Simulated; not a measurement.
Checking a run of the unnamed code on Co (P6_3/mmc, 4 atoms in the cell). The aim is a self-consistent single point with DFT, PBE, plane waves, PAW files.

Cell that was meant: a = 2.5089 Å, b = 2.5089 Å, c = 8.2136 Å, α = 90.00°, β = 90.00°, γ = 120.00°.

Part of the input:

Input for the unnamed code:
```yaml
    - [-1.254427, 2.172731, 0.000000]
    - [0.000000, 0.000000, 8.213598]
  atoms:
    - { symbol: Co, position: [0.000000, 0.000000, 0.000000] }
    - { symbol: Co, position: [0.000000, 0.000000, 0.500000] }
    - { symbol: Co, position: [0.333333, 0.666667, 0.250000] }
    - { symbol: Co, position: [0.666667, 0.333333, 0.750000] }
kpoints:
  mp_grid: { grid: [10, 10, 3] }
hamiltonian:
  xc: pbe
  pseudopotentials: { paw: { folder: ./paw }, kind: paw }
scf:
  occupations: { method: gaussian, width: 0.1 eV }
output:
  forces: true
```

Output, abridged:

```
   [... lines left out ...]
Bands: 41, of which v1, the nominal top of the filled ones, is band 34 counted from 1 (33 counted from 0)
Symmetry: 24 space group operations
Space group: P63/mmc (ITA 194), of the structure as read, at distance tolerance 3.6e-5 Å
k-points: 28 of 300
Initial density: superposition of atomic densities (chi_scale 0.1, normalization cell)
Initial wavefunctions: pseudopotential atomic-orbital guess
Eigensolver: davidson
Functional: x = pbe(κ = 0.804, μ = 0.2195149727645171), c = pbe(β = 0.06672455060314922)
SCF iter   1: F=—  HF=-20503.639309 eV  |F-HF|=—  |Δ(HF+E_count)|=         —  Δρ=3.10e-2  dr2=2.87e-1  ethr=3.10e-3  ⟨swp⟩=4.8  Hψ=3424  notcnv=0
all-band conjugate gradients solve this SCF's bands
preconditioner: auto → Kerker (q_TF=auto, 2.925 Å⁻¹)
SCF iter   2: F=—  HF=-20503.609278 eV  |F-HF|=—  |Δ(HF+E_count)|=   3.00e-2  Δρ=1.55e-2  dr2=2.63e-2  ethr=4.22e-4  ⟨swp⟩=2.0  Hψ=1944  notcnv=0  defer=11
   [... lines left out ...]
SCF iter   6: F=—  HF=-20503.638906 eV  |F-HF|=—  |Δ(HF+E_count)|=   3.31e-5  Δρ=1.94e-4  dr2=7.66e-6  ethr=9.85e-8  ⟨swp⟩=1.1  Hψ=1139  notcnv=0  defer=11
SCF iter   7: F=—  HF=-20503.638903 eV  |F-HF|=—  |Δ(HF+E_count)|=   2.11e-6  Δρ=8.61e-5  dr2=1.21e-6  ethr=1.13e-8  ⟨swp⟩=2.5  Hψ=1876  notcnv=0  defer=11
SCF iter   8: F=-20503.638903 eV  HF=-20503.638903 eV  |F-HF|=2.22e-8  |Δ(HF+E_count)|=   4.33e-7  Δρ=1.69e-5  dr2=9.69e-8  ethr=1.47e-10  ⟨swp⟩=5.7  Hψ=4668  notcnv=0
SCF 1 converged in 8 iterations: F = -20503.638903 eV  dr2 = 9.69e-8
Free energy (F): -20503.638903 eV
Internal energy: -20503.583818 eV  (E = F + TS)
E sigma→0 (E₀):  -20503.611361 eV
Entropy (-TS):   -0.055085 eV (-13.771 meV/atom)
Fermi energy:    17.882567 eV
--- Forces (eV/Å), atoms counted from 1 ---
  atom   1  Co     0.00000000     0.00000000    -0.00000000
   [... zero for the other atoms too ...]
--- Stress (GPa, compression-positive) ---
      -17.042064       0.000000      -0.000000
       -0.000000     -17.042064      -0.000000
       -0.000000      -0.000000     -17.579264
  P = ⅓ Tr σ = -17.2211 GPa (-172.211 kbar)
  The stress holds the Pulay correction. Without it, at fixed plane waves, as pw.x and ABINIT print it: P = -17.3648 GPa
```

Question: Can these results be used? Check the input.

Answer: The run is not sound. The fault is no spin polarisation for a cell with magnetic atoms. A run without spin cannot form moments, so any exchange energy of the magnetic state is missed. To fix it, switch spin polarisation on and give starting moments. The run converged in 8 iterations without an error; against the sound input the free energy rises by 245 meV/atom, the pressure goes from -5.16 to -17.22 GPa and the net moment of 1.68 μB/atom is absent without spin.

An input that runs soundly differs in these lines (not the only fix; some lines may just follow from the change or write a value another way):
```diff
-    - { symbol: Co, position: [0.000000, 0.000000, 0.000000] }
-    - { symbol: Co, position: [0.000000, 0.000000, 0.500000] }
-    - { symbol: Co, position: [0.333333, 0.666667, 0.250000] }
-    - { symbol: Co, position: [0.666667, 0.333333, 0.750000] }
+    - { symbol: Co, position: [0.000000, 0.000000, 0.000000], spin: 3.0 }
+    - { symbol: Co, position: [0.000000, 0.000000, 0.500000], spin: 3.0 }
+    - { symbol: Co, position: [0.333333, 0.666667, 0.250000], spin: 3.0 }
+    - { symbol: Co, position: [0.666667, 0.333333, 0.750000], spin: 3.0 }
+magnetization:
+  spin_polarized: true
```

With that input, the run converged in 13 iterations: free energy E − TS (on the zero of these files) -20504.6171 eV; Fermi level (on the code's own zero) 18.08 eV; pressure -5.16 GPa; size of the cell's spin moment 6.72 μB (DFT, PBE, plane waves, PAW files).

On the sound input: the starting cell comes from a database of computed structures (which also holds hypothetical and non-ambient phases and stackings), without a prior relaxation at this level. Its lattice was rescaled by a random factor within 2.5 % of one. The magnetic order is the one reached from the typed start; others were not searched systematically. With a pressure of about -5 GPa the cell is away from its equilibrium volume at this level. The unnamed code's pressure includes its estimate of the finite-basis (Pulay) stress.
